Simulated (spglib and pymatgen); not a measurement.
CeMgGa structure problem

Data:

```cif
data_Ce3Ga3Mg3
_chemical_formula_sum 'Ce3 Mg3 Ga3'
_space_group_name_H-M_alt 'P 1'
_space_group_IT_number 1
_cell_length_a 7.47894
_cell_length_b 7.47894
_cell_length_c 4.53303
_cell_angle_alpha 90.000
_cell_angle_beta 90.000
_cell_angle_gamma 120.000
loop_
_space_group_symop_operation_xyz
  'x, y, z'
loop_
_atom_site_label
_atom_site_type_symbol
_atom_site_fract_x
_atom_site_fract_y
_atom_site_fract_z
_atom_site_occupancy
Ce1 Ce 0.00000 0.42387 0.00000 1
Ce2 Ce 0.42387 0.00000 0.00000 1
Ce3 Ce 0.57613 0.57613 0.00000 1
Mg1 Mg 0.00000 0.75765 0.50000 1
Mg2 Mg 0.75765 0.00000 0.50000 1
Mg3 Mg 0.24235 0.24235 0.50000 1
Ga1 Ga 0.33333 0.66667 0.50000 1
Ga2 Ga 0.66667 0.33333 0.50000 1
Ga3 Ga 0.00000 0.00000 0.00000 1
```

### Question
Reduce this cell to its standard setting and name the space group.

### Answer
Hexagonal, point group -6m2, Pearson symbol hP9; the primitive cell holds 9 atoms. Sites, in one of the equivalent choices of origin:

Space group P-62m (No. 189); a = b = 7.479 Å, c = 4.533 Å, α = β = 90.00°, γ = 120.00°

```
atom  site  symmetry       x       y       z
----  ----  --------  ------  ------  ------
Ce      3f       m2m  0.0000  0.4239  0.0000
Mg      3g       m2m  0.2424  0.2424  0.5000
Ga      2d      -6..  0.3333  0.6667  0.5000
Ga      1a      -62m  0.0000  0.0000  0.0000
```

The structure is the DFT-relaxed one (GGA, GGA+U or r2SCAN) of Materials Project entry mp-21375. By spglib and pymatgen, symprec 0.01 Å.
